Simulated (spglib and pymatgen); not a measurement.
Space group Cmcm (No. 63); a = 3.379 Å, b = 10.896 Å, c = 4.263 Å, α = β = γ = 90.00°

```
atom  site  symmetry       x       y       z
----  ----  --------  ------  ------  ------
Zr      4c       m2m  0.0000  0.1593  0.2500
Al      4c       m2m  0.0000  0.4287  0.2500
```

Question: Which lines does a powder of this crystal give with neutron radiation (λ = 1.5401 Å)?

Answer: Simulated powder pattern, neutron, λ = 1.5401 Å (kinematic, ideal powder, no thermal factors, coherent scattering alone; the 30 strongest lines at most, above 1 %, up to 2θ = 90°):

```json
[
 {"2θ (°)": "26.52", "d (Å)": "3.357", "I/Imax (%)": "21", "hkl": "(021)"},
 {"2θ (°)": "32.84", "d (Å)": "2.724", "I/Imax (%)": "14", "hkl": "(040)"},
 {"2θ (°)": "34.83", "d (Å)": "2.573", "I/Imax (%)": "100", "hkl": "(111)"},
 {"2θ (°)": "36.27", "d (Å)": "2.474", "I/Imax (%)": "51", "hkl": "(130)"},
 {"2θ (°)": "39.20", "d (Å)": "2.295", "I/Imax (%)": "55", "hkl": "(041)"},
 {"2θ (°)": "42.19", "d (Å)": "2.140", "I/Imax (%)": "24", "hkl": "(131)"},
 {"2θ (°)": "42.36", "d (Å)": "2.132", "I/Imax (%)": "35", "hkl": "(002)"},
 {"2θ (°)": "49.73", "d (Å)": "1.831", "I/Imax (%)": "8.3", "hkl": "(150)"},
 {"2θ (°)": "54.24", "d (Å)": "1.689", "I/Imax (%)": "23", "hkl": "(200)"},
 {"2θ (°)": "54.47", "d (Å)": "1.683", "I/Imax (%)": "14", "hkl": "(151)"},
 {"2θ (°)": "54.61", "d (Å)": "1.679", "I/Imax (%)": "12", "hkl": "(042)"},
 {"2θ (°)": "54.89", "d (Å)": "1.671", "I/Imax (%)": "4.8", "hkl": "(061)"},
 {"2θ (°)": "56.96", "d (Å)": "1.615", "I/Imax (%)": "47", "hkl": "(132)"},
 {"2θ (°)": "61.37", "d (Å)": "1.509", "I/Imax (%)": "9.8", "hkl": "(221)"},
 {"2θ (°)": "64.87", "d (Å)": "1.436", "I/Imax (%)": "9.1", "hkl": "(240)"},
 {"2θ (°)": "66.01", "d (Å)": "1.414", "I/Imax (%)": "24", "hkl": "(170)"},
 {"2θ (°)": "67.33", "d (Å)": "1.389", "I/Imax (%)": "10", "hkl": "(152)"},
 {"2θ (°)": "68.94", "d (Å)": "1.361", "I/Imax (%)": "44", "hkl": "(241)"},
 {"2θ (°)": "70.04", "d (Å)": "1.342", "I/Imax (%)": "13", "hkl": "(171)"},
 {"2θ (°)": "71.13", "d (Å)": "1.324", "I/Imax (%)": "31", "hkl": "(202)"},
 {"2θ (°)": "72.61", "d (Å)": "1.301", "I/Imax (%)": "30", "hkl": "(113)"},
 {"2θ (°)": "72.82", "d (Å)": "1.297", "I/Imax (%)": "19", "hkl": "(081)"},
 {"2θ (°)": "75.35", "d (Å)": "1.260", "I/Imax (%)": "20", "hkl": "(043)"},
 {"2θ (°)": "77.36", "d (Å)": "1.232", "I/Imax (%)": "9.4", "hkl": "(133)"},
 {"2θ (°)": "80.59", "d (Å)": "1.191", "I/Imax (%)": "14", "hkl": "(242)"},
 {"2θ (°)": "80.82", "d (Å)": "1.188", "I/Imax (%)": "5.7", "hkl": "(261)"},
 {"2θ (°)": "81.63", "d (Å)": "1.178", "I/Imax (%)": "36", "hkl": "(172)"},
 {"2θ (°)": "85.01", "d (Å)": "1.140", "I/Imax (%)": "4.3", "hkl": "(190)"},
 {"2θ (°)": "86.61", "d (Å)": "1.123", "I/Imax (%)": "7.6", "hkl": "(153)"},
 {"2θ (°)": "89.94", "d (Å)": "1.090", "I/Imax (%)": "4.9", "hkl": "(0 10 0)"}
]
```

Structure: Materials Project mp-11233, relaxed with DFT. Analysis: spglib and pymatgen, 0.01 Å.
